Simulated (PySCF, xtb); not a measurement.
Al(H)2(iPr) (C₃H₉Al), SMILES C[CH](C)[AlH2].

GFN2-xTB in xtb at its own geometry gives an orbital gap of 4.23 eV and a dipole moment of 1.35 D.

Geometry optimised at PBE0-D3(BJ)/def2-SVP.

### Question
What does PBE/def2-TZVP run with PySCF give? (An estimate is asked for; the answer gives what the named calculation found.)

### Answer
gap 3.82 eV (levels -5.97 and -2.15 eV), dipole 0.74 D.
